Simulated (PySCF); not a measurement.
Excitations are Tamm–Dancoff values on a coarser integration grid. The basis has no diffuse functions, so Rydberg states are missing or too high.

Species: ClF3Si, SMILES `F[Si](F)(F)Cl` (charge 0, multiplicity 1).

### Question
What dipole moment, S1 excitation (TDA) and LUMO does PySCF with r2SCAN-D4/def2-TZVP give?

### Answer

```json
{
  "dipole_moment": "0.60 D",
  "S1 excitation (TDA)": "9.33 eV",
  "LUMO": "-0.12 eV"
}
```
